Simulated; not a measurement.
## Hyperfine shifts in Li3SiNiO5 from spin-polarised DFT

Wanted: contact shifts and dipolar anisotropies of 7Li, 29Si and 17O in paramagnetic Li3SiNiO5 at 298 K.

Main program and level: unnamed code; DFT, PBEsol+U, plane-wave PAW, default files (PAW set soft_2), collinear spin, scalar-relativistic.

## (1) The structure

The cell holds 20 atoms: 2 Ni, 2 Si, 10 O and 6 Li. Its edges and angles: a = 5.017 Å, b = 5.765 Å, c = 6.340 Å, α = 105.4°, β = 96.5°, γ = 108.1°.

The cell is a computed entry of the Materials Project; it need not be the form that is stable at ambient conditions. The atoms were relaxed beforehand at this level of theory at fixed cell, with all moments parallel.

## (2) All moments parallel

With all Ni moments parallel, the spin density at each nucleus is that of the fully magnetised paramagnet. A Hubbard U holds the open shell closer to the ion than the plain functional does, which changes how much spin reaches the ligands.

input.yaml reads:

```yaml
crystal:
  lattice:
    - [5.0165287908, 0.0, 0.0]
    - [-1.7919048319, 5.4792511323, 0.0]
    - [-0.7162556868, -2.0071380611, 5.971052981]
  atoms:
    - { symbol: Ni, position: [0.7995451648, 0.6005456951, 0.5987798226], spin: 1.0 }
    - { symbol: Ni, position: [0.2004548352, 0.3994543049, 0.4012201774], spin: 1.0 }
    - { symbol: Si, position: [0.5986016391, 0.1977945166, 0.1980521302] }
    - { symbol: Si, position: [0.4013983609, 0.8022054834, 0.8019478698] }
    - { symbol: O, position: [0.8788085536, 0.0859100482, 0.2931616591] }
    - { symbol: O, position: [0.1211914464, 0.9140899518, 0.7068383409] }
    - { symbol: O, position: [0.8721254105, 0.5196607516, 0.29853086] }
    - { symbol: O, position: [0.1278745895, 0.4803392484, 0.70146914] }
    - { symbol: O, position: [0.669619419, 0.6670531392, 0.8707314336] }
    - { symbol: O, position: [0.330380581, 0.3329468608, 0.1292685664] }
    - { symbol: O, position: [0.6569885154, 0.1319460882, 0.9135733638] }
    - { symbol: O, position: [0.3430114846, 0.8680539118, 0.0864266362] }
    - { symbol: O, position: [0.4825072219, 0.7429073927, 0.5261041997] }
    - { symbol: O, position: [0.5174927781, 0.2570926073, 0.4738958003] }
    - { symbol: Li, position: [0.8037239222, 0.1050344204, 0.6025203616] }
    - { symbol: Li, position: [0.1962760778, 0.8949655796, 0.3974796384] }
    - { symbol: Li, position: [0.6050773277, 0.7003744135, 0.1986068959] }
    - { symbol: Li, position: [0.3949226723, 0.2996255865, 0.8013931041] }
    - { symbol: Li, position: [0.0, 0.5, 0.0] }
    - { symbol: Li, position: [0.0, 0.0, 0.0] }
magnetization:
  spin_polarized: true
kpoints:
  mp_grid: { grid: [5, 5, 4] }
scf:
  lower_state_search: "off"
  occupations: { method: fermi_dirac, width: 0.02 }
hamiltonian:
  xc: pbesol
  hubbard: [{ species: Ni, l: d, u_eff: 4 }]
output:
  efg:
    contact_densities: true
    quadrupole_moments_barn: { Ni: 0.162, O: -0.02558, Li: -0.0401 }
  forces: false
  write_density: true
  write_potential: true
  elf: true
  volumetric_format: npy
```

Command:

```console
> dft run input.yaml --threads 8 --pin off --max-ram 16384MiB --backend cpu --events-out ev --progress --plain --runs-dir out
```

Numbers of over 12 decimals in the logs are rounded to 6 here.

The program printed:

```text
[a pick of lines, long numbers rounded; other set-up, energy and force rows are left out]
Functional definition: PBEsol
Crystal: 20 atoms, lattice volume = 164.125 Å³
Basis set: ecut = 420 eV, 3223 PW (Γ)
Symmetry: 2 space group operations
Magnetic group: BNS 2.4 (UNI 4), of the structure as read, at distance tolerance 5.5e-5 Å
k-points: 51 of 100
Functional: x = pbesol(κ = 0.804, μ = 0.123457), c = pbesol(β = 0.046)
SCF iter   1: F=—  HF=-19718.761089 eV  |F-HF|=—  |Δ(HF+E_count)|=         —  Δρ=2.22e-1 (↑1.30e-1 ↓2.22e-1)  dr2=1.92e2  dr2_m=3.43e0  M=0.492 μB ∫|m|=0.543 μB  β_m=0.30  ethr=3.10e-3  ⟨swp⟩=6.0  Hψ=32577  notcnv=0  defer=394
preconditioner: auto → Kerker (q_TF=auto, 2.597 Å⁻¹)  [metal: Δε(μ)=0.004 eV  Ē_g=16.510 eV  σ=0.020 eV  W_gap=0.05  n_scr=44 (ndim 8)  ℏωp=28.1 eV  f_vac=0.000  D(μ)=16.35/eV (n_scr^D=210)]
SCF iter   2: F=—  HF=-19693.020690 eV  |F-HF|=—  |Δ(HF+E_count)|=    2.57e1  Δρ=4.77e-2 (↑4.44e-2 ↓4.77e-2)  dr2=1.12e1  dr2_m=4.39e-1  M=1.998 μB ∫|m|=2.014 μB  β_m=0.30  ethr=3.10e-3  ⟨swp⟩=4.0  Hψ=21858  notcnv=0  defer=1163
preconditioner: auto → Resta (q_TF=auto, 2.597 Å⁻¹)  ε∞=4.2  [insulator: Δε(μ)=0.155 eV  Ē_g=15.597 eV  σ=0.020 eV  W_gap=0.96  n_scr=44 (ndim 8)  ℏωp=28.1 eV  f_vac=0.000  D(μ)=0.17/eV (n_scr^D=0)  ε∞_Penn≈4.2]
SCF iter   3: F=—  HF=-19690.772039 eV  |F-HF|=—  |Δ(HF+E_count)|=    2.25e0  Δρ=3.01e-2 (↑2.98e-2 ↓3.01e-2)  dr2=3.93e0  dr2_m=2.87e-1  M=2.000 μB ∫|m|=2.040 μB  β_m=1.00  ethr=3.10e-3  ⟨swp⟩=2.3  Hψ=13979  notcnv=0  defer=1219
SCF iter   4: F=—  HF=-19690.235883 eV  |F-HF|=—  |Δ(HF+E_count)|=   5.36e-1  Δρ=1.56e-2 (↑1.30e-2 ↓1.56e-2)  dr2=6.68e-1  dr2_m=4.80e-2  M=2.000 μB ∫|m|=2.113 μB  β_m=1.00  ethr=3.10e-3  ⟨swp⟩=3.2  Hψ=14802  notcnv=0  defer=1219
SCF iter   5: F=—  HF=-19690.893605 eV  |F-HF|=—  |Δ(HF+E_count)|=   6.58e-1  Δρ=1.43e-2 (↑7.67e-3 ↓1.43e-2)  dr2=4.86e-1  dr2_m=3.01e-2  M=2.000 μB ∫|m|=2.139 μB  β_m=1.00  ethr=5.48e-4  ⟨swp⟩=3.2  Hψ=14483  notcnv=0  defer=1473
SCF iter   6: F=—  HF=-19691.215002 eV  |F-HF|=—  |Δ(HF+E_count)|=   3.21e-1  Δρ=4.90e-3 (↑4.90e-3 ↓4.80e-3)  dr2=1.25e-1  dr2_m=5.18e-4  M=2.000 μB ∫|m|=2.140 μB  β_m=1.00  ethr=3.98e-4  ⟨swp⟩=2.5  Hψ=11157  notcnv=0  defer=1473
SCF iter   7: F=—  HF=-19691.376255 eV  |F-HF|=—  |Δ(HF+E_count)|=   1.61e-1  Δρ=7.39e-3 (↑4.04e-3 ↓7.39e-3)  dr2=1.97e-1  dr2_m=5.80e-3  M=2.000 μB ∫|m|=2.163 μB  β_m=1.00  ethr=1.02e-4  ⟨swp⟩=2.4  Hψ=13139  notcnv=0  defer=1484
SCF iter   8: F=—  HF=-19691.443205 eV  |F-HF|=—  |Δ(HF+E_count)|=   6.69e-2  Δρ=2.80e-3 (↑2.80e-3 ↓2.58e-3)  dr2=2.12e-2  dr2_m=3.22e-4  M=2.000 μB ∫|m|=2.168 μB  β_m=0.30  ethr=1.02e-4  ⟨swp⟩=2.3  Hψ=11337  notcnv=0  defer=1524
SCF iter   9: F=—  HF=-19691.495505 eV  |F-HF|=—  |Δ(HF+E_count)|=   5.23e-2  Δρ=9.51e-4 (↑9.51e-4 ↓9.26e-4)  dr2=1.38e-3  dr2_m=8.97e-4  M=2.000 μB ∫|m|=2.181 μB  β_m=1.00  ethr=1.73e-5  ⟨swp⟩=2.0  Hψ=11956  notcnv=0  defer=1524
SCF iter  10: F=—  HF=-19691.524307 eV  |F-HF|=—  |Δ(HF+E_count)|=   2.88e-2  Δρ=1.26e-3 (↑1.62e-4 ↓1.26e-3)  dr2=2.28e-3  dr2_m=6.22e-4  M=2.000 μB ∫|m|=2.194 μB  β_m=1.00  ethr=1.13e-6  ⟨swp⟩=2.0  Hψ=13470  notcnv=0  defer=1524
[...]
SCF iter  15: F=—  HF=-19691.562741 eV  |F-HF|=—  |Δ(HF+E_count)|=   2.20e-3  Δρ=2.41e-4 (↑1.60e-4 ↓2.41e-4)  dr2=2.42e-5  dr2_m=5.51e-5  M=2.000 μB ∫|m|=2.238 μB  β_m=0.30  ethr=1.13e-6  ⟨swp⟩=2.0  Hψ=10455  notcnv=0  defer=1524
SCF iter  16: F=—  HF=-19691.564469 eV  |F-HF|=—  |Δ(HF+E_count)|=   1.73e-3  Δρ=4.89e-4 (↑2.56e-4 ↓4.89e-4)  dr2=1.18e-4  dr2_m=1.94e-4  M=2.000 μB ∫|m|=2.244 μB  β_m=0.59  ethr=1.98e-8  ⟨swp⟩=2.0  Hψ=13197  notcnv=0  defer=1524
SCF iter  17: F=—  HF=-19691.567132 eV  |F-HF|=—  |Δ(HF+E_count)|=   2.66e-3  Δρ=9.49e-4 (↑9.49e-4 ↓1.53e-4)  dr2=8.62e-4  dr2_m=3.28e-4  M=2.000 μB ∫|m|=2.265 μB  β_m=0.72  ethr=1.98e-8  ⟨swp⟩=3.0  Hψ=17965  notcnv=0  defer=1524
SCF iter  18: F=—  HF=-19691.567581 eV  |F-HF|=—  |Δ(HF+E_count)|=   4.49e-4  Δρ=1.01e-3 (↑1.92e-4 ↓1.01e-3)  dr2=1.70e-3  dr2_m=2.73e-4  M=2.000 μB ∫|m|=2.280 μB  β_m=0.70  ethr=1.98e-8  ⟨swp⟩=3.2  Hψ=16207  notcnv=0  defer=1524
SCF iter  19: F=—  HF=-19691.567484 eV  |F-HF|=—  |Δ(HF+E_count)|=   9.64e-5  Δρ=3.02e-4 (↑3.02e-4 ↓2.18e-4)  dr2=1.68e-4  dr2_m=5.84e-5  M=2.000 μB ∫|m|=2.289 μB  β_m=0.66  ethr=1.98e-8  ⟨swp⟩=3.0  Hψ=14988  notcnv=0  defer=1524
SCF iter  20: F=—  HF=-19691.567494 eV  |F-HF|=—  |Δ(HF+E_count)|=   1.02e-5  Δρ=1.81e-4 (↑1.81e-4 ↓7.66e-5)  dr2=4.10e-5  dr2_m=1.63e-5  M=2.000 μB ∫|m|=2.293 μB  β_m=0.82  ethr=1.98e-8  ⟨swp⟩=2.0  Hψ=11790  notcnv=0  defer=1524
SCF iter  21: F=—  HF=-19691.567515 eV  |F-HF|=—  |Δ(HF+E_count)|=   2.06e-5  Δρ=7.44e-5 (↑3.90e-5 ↓7.44e-5)  dr2=8.09e-6  dr2_m=2.12e-6  M=2.000 μB ∫|m|=2.299 μB  β_m=0.82  ethr=1.98e-8  ⟨swp⟩=2.0  Hψ=13025  notcnv=0  defer=1524
SCF iter  22: F=—  HF=-19691.567518 eV  |F-HF|=—  |Δ(HF+E_count)|=   2.55e-6  Δρ=5.13e-5 (↑2.24e-5 ↓5.13e-5)  dr2=6.21e-6  dr2_m=3.83e-7  M=2.000 μB ∫|m|=2.301 μB  β_m=0.83  ethr=6.63e-9  ⟨swp⟩=2.1  Hψ=11379  notcnv=0  defer=1524
SCF iter  23: F=—  HF=-19691.567517 eV  |F-HF|=—  |Δ(HF+E_count)|=   2.09e-7  Δρ=8.35e-6 (↑5.99e-6 ↓8.35e-6)  dr2=2.16e-7  dr2_m=1.05e-8  M=2.000 μB ∫|m|=2.302 μB  β_m=0.74  ethr=5.09e-9  ⟨swp⟩=2.3  Hψ=10225  notcnv=0  defer=1524
[...]
atom   2  Ni V_zz =    -7.125011   η = 0.0601   by run symmetry: allowed   C_q = -27.9097 MHz
            electrostatic potential = -3565.457223 V   contact ρ = 130121.127777 e/Å³   contact ρ_s (e/Å³): all electrons -0.905191, valence +1.765121
  atom   3  Si V_zz =    +0.889624   η = 0.2487   by run symmetry: allowed
            electrostatic potential = -1357.877229 V   contact ρ = 12751.922272 e/Å³   contact ρ_s (e/Å³): all electrons -0.044669, valence -0.044457
  atom   4  Si V_zz =    +0.889624   η = 0.2487   by run symmetry: allowed
            electrostatic potential = -1357.877229 V   contact ρ = 12751.922272 e/Å³   contact ρ_s (e/Å³): all electrons -0.044669, valence -0.044457
  atom   5  O  V_zz =    -8.879098   η = 0.8749   by run symmetry: allowed   C_q = +5.4919 MHz
            electrostatic potential = -622.761268 V   contact ρ = 2142.795740 e/Å³   contact ρ_s (e/Å³): all electrons +0.164085, valence +0.135423
  atom   6  O  V_zz =    -8.879098   η = 0.8749   by run symmetry: allowed   C_q = +5.4919 MHz
            electrostatic potential = -622.761268 V   contact ρ = 2142.795740 e/Å³   contact ρ_s (e/Å³): all electrons +0.164085, valence +0.135423
  atom   7  O  V_zz =    +4.598444   η = 0.7980   by run symmetry: allowed   C_q = -2.8442 MHz
            electrostatic potential = -622.216917 V   contact ρ = 2143.064557 e/Å³   contact ρ_s (e/Å³): all electrons +0.554285, valence +0.676335
  atom   8  O  V_zz =    +4.598444   η = 0.7980   by run symmetry: allowed   C_q = -2.8442 MHz
            electrostatic potential = -622.216917 V   contact ρ = 2143.064557 e/Å³   contact ρ_s (e/Å³): all electrons +0.554285, valence +0.676335
  atom   9  O  V_zz =    -9.031297   η = 0.9324   by run symmetry: allowed   C_q = +5.5861 MHz
            electrostatic potential = -622.793815 V   contact ρ = 2142.859348 e/Å³   contact ρ_s (e/Å³): all electrons +0.169044, valence +0.136675
  atom  10  O  V_zz =    -9.031297   η = 0.9324   by run symmetry: allowed   C_q = +5.5861 MHz
            electrostatic potential = -622.793815 V   contact ρ = 2142.859348 e/Å³   contact ρ_s (e/Å³): all electrons +0.169044, valence +0.136675
  atom  11  O  V_zz =    -5.925735   η = 0.9134   by run symmetry: allowed   C_q = +3.6652 MHz
            electrostatic potential = -622.615831 V   contact ρ = 2142.003258 e/Å³   contact ρ_s (e/Å³): all electrons +0.006485, valence -0.010485
  atom  12  O  V_zz =    -5.925735   η = 0.9134   by run symmetry: allowed   C_q = +3.6652 MHz
            electrostatic potential = -622.615831 V   contact ρ = 2142.003258 e/Å³   contact ρ_s (e/Å³): all electrons +0.006485, valence -0.010485
  atom  13  O  V_zz =    +4.944498   η = 0.7879   by run symmetry: allowed   C_q = -3.0583 MHz
            electrostatic potential = -622.297642 V   contact ρ = 2143.229419 e/Å³   contact ρ_s (e/Å³): all electrons +0.574821, valence +0.704492
  atom  14  O  V_zz =    +4.944498   η = 0.7879   by run symmetry: allowed   C_q = -3.0583 MHz
            electrostatic potential = -622.297642 V   contact ρ = 2143.229419 e/Å³   contact ρ_s (e/Å³): all electrons +0.574821, valence +0.704492
  atom  15  Li V_zz =    -0.093435   η = 0.2798   by run symmetry: allowed   C_q = +0.0906 MHz
            electrostatic potential = -170.640482 V   contact ρ = 92.946373 e/Å³   contact ρ_s (e/Å³): all electrons +0.006916, valence +0.007001
  atom  16  Li V_zz =    -0.093435   η = 0.2798   by run symmetry: allowed   C_q = +0.0906 MHz
            electrostatic potential = -170.640482 V   contact ρ = 92.946373 e/Å³   contact ρ_s (e/Å³): all electrons +0.006916, valence +0.007001
  atom  17  Li V_zz =    -0.097262   η = 0.9774   by run symmetry: allowed   C_q = +0.0943 MHz
            electrostatic potential = -171.136992 V   contact ρ = 93.004796 e/Å³   contact ρ_s (e/Å³): all electrons +0.011766, valence +0.011788
  atom  18  Li V_zz =    -0.097262   η = 0.9774   by run symmetry: allowed   C_q = +0.0943 MHz
            electrostatic potential = -171.136992 V   contact ρ = 93.004796 e/Å³   contact ρ_s (e/Å³): all electrons +0.011766, valence +0.011788
  atom  19  Li V_zz =    +0.073053   η = 0.8073   by run symmetry: allowed   C_q = -0.0708 MHz
            electrostatic potential = -170.203482 V   contact ρ = 92.905835 e/Å³   contact ρ_s (e/Å³): all electrons +0.000298, valence +0.000278
  atom  20  Li V_zz =    +0.174418   η = 0.2023   by run symmetry: allowed   C_q = -0.1691 MHz
            electrostatic potential = -171.794112 V   contact ρ = 93.083332 e/Å³   contact ρ_s (e/Å³): all electrons +0.002273, valence +0.002331
--- Band table (eV; the first three rows and the last of 102) ---
  k-point 0 ↑: bands = ["-95.9148", "-95.9132", "-56.5179", "-56.5138", "-56.5111", "-56.4983", "-56.2664", "-56.2637", "-35.7973", "-35.4150", "-35.4000", "-34.9790", "-34.9671", "-34.4022", "-12.1858", "-10.9852", "-10.6665", "-10.1013", "-9.9261", "-9.6095", "-9.4665", "-9.4400", "-9.4165", "-9.0643", "0.0780", "0.3580", "1.2617", "1.4088", "1.5621", "1.6940", "2.0273", "2.1282", "2.2801", "2.3940", "2.5059", "2.8 [...]
  k-point 1 ↑: bands = ["-95.9148", "-95.9132", "-56.5179", "-56.5138", "-56.5111", "-56.4983", "-56.2664", "-56.2637", "-35.7973", "-35.4151", "-35.3999", "-34.9792", "-34.9669", "-34.4022", "-12.0851", "-11.3296", "-10.4389", "-10.1302", "-9.9187", "-9.6268", "-9.4392", "-9.4118", "-9.3586", "-9.0982", "-0.1433", "0.3988", "1.2673", "1.3638", "1.6383", "1.7422", "1.9011", "2.0666", "2.3759", "2.4869", "2.6829", "2. [...]
  k-point 2 ↑: bands = ["-95.9148", "-95.9132", "-56.5179", "-56.5138", "-56.5111", "-56.4983", "-56.2664", "-56.2637", "-35.7973", "-35.4152", "-35.3998", "-34.9794", "-34.9667", "-34.4022", "-11.8708", "-11.6777", "-10.3228", "-10.1564", "-9.9118", "-9.6438", "-9.4212", "-9.3864", "-9.2445", "-9.1766", "-0.3034", "0.4049", "1.3310", "1.4734", "1.5209", "1.5395", "1.9930", "2.1085", "2.3907", "2.5417", "2.5794", "2. [...]
  k-point 50 ↓: bands = ["-94.7927", "-94.7922", "-55.6266", "-55.6249", "-55.6061", "-55.6034", "-54.7712", "-54.7682", "-35.7971", "-35.4075", "-35.4027", "-34.9765", "-34.9641", "-34.4012", "-11.8873", "-11.1162", "-10.4510", "-10.1268", "-9.8776", "-9.8069", "-9.5779", "-9.3892", "-9.1457", "-9.0580", "-0.1104", "0.8096", "1.4853", "1.7302", "1.8687", "2.0098", "2.2416", "2.3974", "2.6115", "2.7653", "3.2351", "3 [...]
Occupation matrices written to <dir>
[key lines of the parts left out:]
SCF converged after 24 iterations
Magnetization: 2.0000 μB (62.0000 up, 60.0000 down)
Free energy (F): -19691.567517 eV
Fermi energy:    8.105247 eV
```

It took 36 s on 8 threads of Arm Neoverse V1, shared host; peak memory 1.8 GiB.

The cell holds 2.00 μB on 2 Ni, so S = 0.50. The contact field is B = (2μ₀/3) μB ρ_s, 7.769 T for 1 e/Å³, and A_iso = γB/(2πS) sums over all ions. The valence part leaves out the polarisation of the shells that the files keep in the core (H has none; for Li and Na most or all inner electrons count as valence):

```csv
site,atom,atoms in cell,links to Ni,field (T),valence part (T),A_iso (MHz)
Li(1),15,2,5 Ni through links of 86 to 93° (6) and 169° (2),0.0537,0.0544,1.78
Li(2),17,2,"5 Ni through links of 85 to 92° (3), 95° (1) and 165 to 169° (3)",0.0914,0.0916,3.03
Li(3),19,1,4 Ni through links of 86 to 89° (4) and 170° (2),0.00232,0.00216,0.0767
Li(4),20,1,2 Ni through links of 90° (4),0.0177,0.0181,0.585
Si,3,2,3 Ni through links of 95 to 101° (6),-0.347,-0.345,5.88
O(1),5,2,bonded to 1 Ni at 1.90 Å,1.27,1.05,-14.7
O(2),7,2,bonded to 2 Ni at 1.94 to 2.08 Å,4.31,5.25,-49.7
O(3),9,2,bonded to 1 Ni at 1.90 Å,1.31,1.06,-15.2
O(4),11,2,no Ni within 3.2 Å,0.0504,-0.0815,-0.582
O(5),13,2,bonded to 2 Ni at 1.93 to 2.06 Å,4.47,5.47,-51.6
```

Spin density in the ac plane at fractional y = 0.105, with atoms of O and Li within 0.2 Å of it.

Values in units of 1e-2 e/Å³, 17 rows by 14 columns, each cell a mean:
```
 0.0  0.0  0.0  0.0  0.0  0.0  0.0 -0.2 -0.4 -0.5 -0.8 -0.3 -0.1  0.0
 0.0  0.0  0.0  0.0  0.0  0.0  0.0 -0.4 -1.3 -1.3 -1.1 -0.3 -0.1  0.0
 0.0  0.0  0.0  0.0  0.0  0.1  0.0 -0.2 -0.7 -0.5 -0.3 -0.1  0.0  0.0
 0.0  0.0 -0.1 -0.2 -0.1  0.0  0.0  0.0 -0.1 -0.1  0.0  0.0  0.0  0.0
 0.0  0.0 -0.1 -0.2 -0.1  0.0  0.0  0.0  0.0  0.0  0.0  0.0  0.0  0.0
 0.0  0.0 -0.1 -0.1  0.0  0.0  0.0  0.0  0.1  0.1  0.0  0.0  0.2  0.0
 0.0  0.0  0.0  0.0  0.0  0.0  0.0  0.1  0.2  0.2  0.1 -0.2  0.1  0.0
 0.0  0.0  0.0  0.0  0.0 -0.1 -0.1  0.3  0.5  0.4  0.3  0.0  0.0  0.0
 0.0  0.0  0.0  0.0  0.0 -0.2 -0.2  0.6  0.8  0.5  0.1  0.0  0.0  0.0
 0.0  0.0 -0.2  0.0  0.2 -0.1 -0.4  0.5  0.8  0.4  0.0  0.0  0.2  0.1
-0.3  0.1  0.0 -0.2  0.0  0.0 -0.2  0.2  0.3  0.1 -0.1  0.2  1.0  0.0
-0.5 -0.1  0.0  0.0  0.0  0.0 -0.1  0.0  0.1  0.0 -0.1  0.2  0.0 -1.8
-0.2  0.0  0.0  0.0  0.0  0.0  0.0  0.0  0.0  0.0 -0.1 -0.2 -0.6 -0.9
 0.0  0.0  0.0  0.0  0.0  0.0  0.0  0.0  0.0  0.0  0.0 -0.1  0.0  0.0
 0.1  0.0  0.0  0.0  0.0  0.0  0.0  0.0  0.0  0.0  0.0  0.0  0.0  0.0
 0.0  0.0  0.0  0.0  0.0  0.0  0.0  0.0  0.0  0.0  0.0  0.0  0.0  0.0
 0.0  0.0  0.0  0.0  0.0  0.0  0.0  0.0  0.0 -0.1 -0.1 -0.1  0.0  0.0
```
Columns run along a (5.0 Å), rows up along c (6.3 Å). Atoms in or near the plane, at fractional coordinates: O at (0.88, 0.29), O at (0.66, 0.91), Li at (0.80, 0.60).

(Part 1 of 2 ends here.)

[Logs are printed without paths, hosts, clocks, repeated set-up lines and the standing remarks that a program may print on its own settings, such as how far it seeks lower states.]

[Hosts, paths, dates, database ids (printed as entryN), source tags and the programs' standing remarks are cut or masked in the printed files.]
